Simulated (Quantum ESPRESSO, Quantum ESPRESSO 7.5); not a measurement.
# Complex bands of NaCaF3 (cubic perovskite type) under compression and tension

Wanted: energy, gap and decay constants of NaCaF3 (cubic perovskite type) over a range of lattice constants.

Main program and level: Quantum ESPRESSO 7.5; plane-wave DFT, PBE, GBRV ultrasoft pseudopotentials.

The structure was built from a prototype and need not be the compound's stable phase.

## Step 1: Starting point

It takes space group Pm-3m (No. 221, cubic). The conventional cell has a = 4.133 Å, b = 4.133 Å, c = 4.133 Å, α = 90.00°, β = 90.00°, γ = 90.00°. Nearest to Na lie 12 F at 2.92 Å. Nearest to F lie 2 Ca at 2.07 Å and 4 Na at 2.92 Å. Nearest to Ca lie 6 F at 2.07 Å. Farther neighbours and most contacts between anions are not listed.

As a file:

```cif
data_structure
_symmetry_space_group_name_H-M 'Pm-3m'
_symmetry_Int_Tables_number 221
_cell_length_a 4.1330
_cell_length_b 4.1330
_cell_length_c 4.1330
_cell_angle_alpha 90.000
_cell_angle_beta 90.000
_cell_angle_gamma 90.000
_cell_volume 70.60
loop_
_atom_site_label
_atom_site_type_symbol
_atom_site_symmetry_multiplicity
_atom_site_Wyckoff_symbol
_atom_site_fract_x
_atom_site_fract_y
_atom_site_fract_z
_atom_site_occupancy
Na1 Na 1 a 0.00000 0.00000 0.00000 1
F1 F 3 c 0.50000 0.50000 0.00000 1
Ca1 Ca 1 b 0.50000 0.50000 0.50000 1
```

## Step 2: Self-consistent run, a = 4.133 Å

pwcond needs a cell whose third axis lies along the current and stands perpendicular to the other two.

The input, a0.scf.in:

```
&control
  prefix = 'a0.scf'
  outdir = './out'
  pseudo_dir = './pseudo'
  calculation = 'scf'
  tprnfor = .true.
/
&system
  ibrav = 0
  nat = 5
  ntyp = 3
  ecutwfc = 40
  ecutrho = 200
  occupations = 'fixed'
  nbnd = 24
/
&electrons
  conv_thr = 1e-09
  mixing_beta = 0.6
  electron_maxstep = 120
/
ATOMIC_SPECIES
  Na  22.9898  na_pbe_v1.5.uspp.F.UPF
  F   18.9984  f_pbe_v1.4.uspp.F.UPF
  Ca  40.0780  ca_pbe_v1.uspp.F.UPF
CELL_PARAMETERS angstrom
  4.13300000000000 0.00000000000000 0.00000000000000
  0.00000000000000 4.13300000000000 0.00000000000000
  0.00000000000000 0.00000000000000 4.13300000000000
ATOMIC_POSITIONS crystal
  Na  0.000000000000 0.000000000000 0.000000000000
  F   0.500000000000 0.500000000000 0.000000000000
  Ca  0.500000000000 0.500000000000 0.500000000000
  F   0.500000000000 0.000000000000 0.500000000000
  F   0.000000000000 0.500000000000 0.500000000000
K_POINTS automatic
  6 6 6 0 0 0
```

Launch:

```bash
> OMP_NUM_THREADS=1 mpirun -n 2 pw.x -nk 2 -in a0.scf.in > a0.scf.out
```

Log:

```text
Program PWSCF v.7.5 starts
[citation notice left out]

     Parallel version (MPI & OpenMP), running on       2 processor cores
     Number of MPI processes:                 2
     Threads/MPI process:                     1

     MPI processes distributed on     1 nodes
[...]
Current dimensions of program PWSCF are:
     Max number of different atomic species (ntypx) = 10
     Max number of k-points (npk) =  40000
     Max angular momentum in pseudopotentials (lmaxx) =  4
     Message from routine setup:
     using ibrav=0 with symmetry is DISCOURAGED, use correct ibrav instead

     K-points division:     npool     =       2
     Subspace diagonalization in iterative solution of the eigenvalue problem:
     a serial algorithm will be used

     G-vector sticks info
     --------------------
     sticks:   dense  smooth     PW     G-vecs:    dense   smooth      PW
     Sum         973     777    241                22887    16279    2801

     Using Slab Decomposition

     bravais-lattice index     =            0
     lattice parameter (alat)  =       7.8102  a.u.
     unit-cell volume          =     476.4231 (a.u.)^3
     number of atoms/cell      =            5
     number of atomic types    =            3
     number of electrons       =        40.00
     number of Kohn-Sham states=           24
     kinetic-energy cutoff     =      40.0000  Ry
     charge density cutoff     =     200.0000  Ry
     scf convergence threshold =      1.0E-09
     mixing beta               =       0.6000
     number of iterations used =            8  plain     mixing
     Exchange-correlation= SLA  PW   PBE  PBE
                           (   1   4   3   4   0   0   0)

     celldm(1)=   7.810238  celldm(2)=   0.000000  celldm(3)=   0.000000
     celldm(4)=   0.000000  celldm(5)=   0.000000  celldm(6)=   0.000000

     crystal axes: (cart. coord. in units of alat)
               a(1) = (   1.000000   0.000000   0.000000 )
               a(2) = (   0.000000   1.000000   0.000000 )
               a(3) = (   0.000000   0.000000   1.000000 )

     reciprocal axes: (cart. coord. in units 2 pi/alat)
               b(1) = (  1.000000  0.000000  0.000000 )
               b(2) = (  0.000000  1.000000  0.000000 )
               b(3) = (  0.000000  0.000000  1.000000 )

     PseudoPot. # 1 for Na read from file:
     ./pseudo/na_pbe_v1.5.uspp.F.UPF
     Pseudo is Ultrasoft, Zval =  9.0
     Generated by new atomic code, or converted to UPF format
     Using radial grid of  819 points,  5 beta functions with:
                l(1) =   0
                l(2) =   0
                l(3) =   1
                l(4) =   1
                l(5) =   2
     Q(r) pseudized with  8 coefficients,  rinner =    1.250   1.250   1.250
                                                       1.250   1.250

     PseudoPot. # 2 for F  read from file:
     ./pseudo/f_pbe_v1.4.uspp.F.UPF
     Pseudo is Ultrasoft, Zval =  7.0
     Generated by new atomic code, or converted to UPF format
     Using radial grid of  799 points,  4 beta functions with:
                l(1) =   0
                l(2) =   0
                l(3) =   1
                l(4) =   1
     Q(r) pseudized with  8 coefficients,  rinner =    0.950   0.950   0.950

     PseudoPot. # 3 for Ca read from file:
     ./pseudo/ca_pbe_v1.uspp.F.UPF
     Pseudo is Ultrasoft + core correction, Zval = 10.0
     Generated by new atomic code, or converted to UPF format
     Using radial grid of  845 points,  6 beta functions with:
                l(1) =   0
                l(2) =   0
                l(3) =   1
                l(4) =   1
                l(5) =   2
                l(6) =   2
     Q(r) pseudized with  8 coefficients,  rinner =    1.500   1.500   1.500
                                                       1.500   1.500

     atomic species   valence    mass     pseudopotential
     Na                9.00    22.98980     Na( 1.00)
     F                 7.00    18.99840     F ( 1.00)
     Ca               10.00    40.07800     Ca( 1.00)

     48 Sym. Ops., with inversion, found

   Cartesian axes

     site n.     atom                  positions (alat units)
         1        Na     tau(   1) = (   0.0000000   0.0000000   0.0000000  )
         2        F      tau(   2) = (   0.5000000   0.5000000   0.0000000  )
         3        Ca     tau(   3) = (   0.5000000   0.5000000   0.5000000  )
         4        F      tau(   4) = (   0.5000000   0.0000000   0.5000000  )
         5        F      tau(   5) = (   0.0000000   0.5000000   0.5000000  )

     number of k points=    20
                       cart. coord. in units 2pi/alat
        k(    1) = (   0.0000000   0.0000000   0.0000000), wk =   0.0092593
        k(    2) = (   0.0000000   0.0000000   0.1666667), wk =   0.0555556
        k(    3) = (   0.0000000   0.0000000   0.3333333), wk =   0.0555556
        k(    4) = (   0.0000000   0.0000000  -0.5000000), wk =   0.0277778
        k(    5) = (   0.0000000   0.1666667   0.1666667), wk =   0.1111111
        k(    6) = (   0.0000000   0.1666667   0.3333333), wk =   0.2222222
        k(    7) = (   0.0000000   0.1666667  -0.5000000), wk =   0.1111111
        k(    8) = (   0.0000000   0.3333333   0.3333333), wk =   0.1111111
        k(    9) = (   0.0000000   0.3333333  -0.5000000), wk =   0.1111111
        k(   10) = (   0.0000000  -0.5000000  -0.5000000), wk =   0.0277778
[...]
k(   20) = (  -0.5000000  -0.5000000  -0.5000000), wk =   0.0092593

     Dense  grid:    22887 G-vectors     FFT dimensions: (  36,  36,  36)

     Smooth grid:    16279 G-vectors     FFT dimensions: (  32,  32,  32)

     Estimated max dynamical RAM per process >      61.27 MB

     Estimated total dynamical RAM >     116.94 MB

     Initial potential from superposition of free atoms

     starting charge      39.9883, renormalised to      40.0000
     Starting wfcs are   27 randomized atomic wfcs

     total cpu time spent up to now is        1.2 secs

     per-process dynamical memory:    31.1 Mb

     Self-consistent Calculation

     iteration #  1     ecut=    40.00 Ry     beta= 0.60
     Davidson diagonalization with overlap
     ethr =  1.00E-02,  avg # of iterations =  2.0

     total cpu time spent up to now is        1.7 secs

     total energy              =    -316.55209997 Ry
     estimated scf accuracy    <       0.70693353 Ry

     iteration #  2     ecut=    40.00 Ry     beta= 0.60
[...]
total energy              =    -316.73345322 Ry
     estimated scf accuracy    <       0.32698491 Ry

     iteration #  3     ecut=    40.00 Ry     beta= 0.60
[...]
total energy              =    -316.79609119 Ry
     estimated scf accuracy    <       0.00701682 Ry

     iteration #  4     ecut=    40.00 Ry     beta= 0.60
[...]
total energy              =    -316.79678232 Ry
     estimated scf accuracy    <       0.00037820 Ry

     iteration #  5     ecut=    40.00 Ry     beta= 0.60
[...]
total energy              =    -316.79687991 Ry
     estimated scf accuracy    <       0.00001202 Ry

     iteration #  6     ecut=    40.00 Ry     beta= 0.60
[...]
total energy              =    -316.79688244 Ry
     estimated scf accuracy    <       0.00000040 Ry

     iteration #  7     ecut=    40.00 Ry     beta= 0.60
[...]
total energy              =    -316.79688253 Ry
     estimated scf accuracy    <       0.00000009 Ry

     iteration #  8     ecut=    40.00 Ry     beta= 0.60
[...]
total energy              =    -316.79688255 Ry
     estimated scf accuracy    <          1.1E-09 Ry

     iteration #  9     ecut=    40.00 Ry     beta= 0.60
[...]
End of self-consistent calculation

          k = 0.0000 0.0000 0.0000 (  2007 PWs)   bands (ev):

   -47.2255 -32.4059 -19.1279 -19.1279 -19.1279 -17.7742 -17.6996 -17.6996
   -13.8154 -13.8154 -13.8154   0.6787   0.6787   0.6787   1.1395   1.1395
     1.1395   1.7603   1.7603   1.7603   7.3343  11.8537  11.8537  11.8537

          k = 0.0000 0.0000 0.1667 (  2024 PWs)   bands (ev):

   -47.2255 -32.4009 -19.1330 -19.1276 -19.1276 -17.9396 -17.7382 -17.6983
   -13.8118 -13.8118 -13.4579   0.5824   0.6851   0.6851   1.0840   1.0840
     1.0994   1.3182   1.7459   1.7459   7.7246  11.8998  12.0278  12.0278

          k = 0.0000 0.0000 0.3333 (  2040 PWs)   bands (ev):

   -47.2254 -32.3908 -19.1432 -19.1272 -19.1272 -18.2866 -17.7289 -17.6957
   -13.8047 -13.8047 -12.7910   0.2751   0.6067   0.7046   0.7046   0.9639
     0.9639   1.0209   1.7245   1.7245   8.7165  11.9960  12.3604  12.3605

          k = 0.0000 0.0000-0.5000 (  2040 PWs)   bands (ev):

   -47.2254 -32.3857 -19.1483 -19.1270 -19.1270 -18.4376 -17.7228 -17.6944
   -13.8011 -13.8011 -12.4683  -0.0600   0.4502   0.7227   0.7227   0.8949
     0.8949   0.9823   1.7165   1.7165   9.7331  10.6082  12.0463  12.5164

          k = 0.0000 0.1667 0.1667 (  2031 PWs)   bands (ev):

   -47.2255 -32.3958 -19.1337 -19.1319 -19.1274 -17.9511 -17.9127 -17.7149
   -13.8082 -13.4570 -13.4524   0.4218   0.6910   0.6986   0.9416   1.0333
     1.1957   1.2826   1.3685   1.7288   8.0860  12.0556  12.1000  12.1495

          k = 0.0000 0.1667 0.3333 (  2045 PWs)   bands (ev):

   -47.2254 -32.3857 -19.1430 -19.1327 -19.1270 -18.2801 -17.9216 -17.7114
   -13.8011 -13.4483 -12.7884   0.1695   0.3673   0.7086   0.7757   0.8533
     0.9224   1.2532   1.3302   1.7024   9.0152  11.9587  12.1813  12.4234

[...]
highest occupied, lowest unoccupied level (ev):     1.7603    7.3343

!    total energy              =    -316.79688255 Ry
     estimated scf accuracy    <          7.6E-10 Ry

     The total energy is the sum of the following terms:
     one-electron contribution =    -174.62258694 Ry
     hartree contribution      =     105.68190712 Ry
     xc contribution           =     -54.93915319 Ry
     ewald contribution        =    -192.91704953 Ry

     convergence has been achieved in   9 iterations

     Forces acting on atoms (cartesian axes, Ry/au):

     atom    1 type  1   force =     0.00000000    0.00000000    0.00000000
     atom    2 type  2   force =     0.00000000    0.00000000    0.00000000
     atom    3 type  3   force =     0.00000000    0.00000000    0.00000000
     atom    4 type  2   force =     0.00000000    0.00000000    0.00000000
     atom    5 type  2   force =     0.00000000    0.00000000    0.00000000

     Total force =     0.000000     Total SCF correction =     0.000000

[...]
=------------------------------------------------------------------------------=
   JOB DONE.
=------------------------------------------------------------------------------=
```

The job ended after 6.5 s (2 MPI ranks of Intel Xeon Platinum 8488C (Sapphire Rapids), shared host; peak memory 0.21 GiB; 13 s of CPU time).

This step gave:

```
free energy                          : -4310.2412 eV
valence top, on the run's zero       : 1.760 eV
conduction bottom, on the run's zero : 7.334 eV
gap by band count                    : 5.574 eV
```

(Continued in part 2 of 4.)

[Logs are printed without paths, hosts, clocks, repeated set-up lines and the standing remarks that a program may print on its own settings, such as how far it seeks lower states.]

[Hosts, paths, dates, database ids (printed as entryN), source tags and the programs' standing remarks are cut or masked in the printed files.]

[Maps of the electrostatic potential energy from the unnamed code leave out the sawtooth potential of an applied field or a dipole correction, so their vacuum need not be flat; planar profiles and work functions include it.]
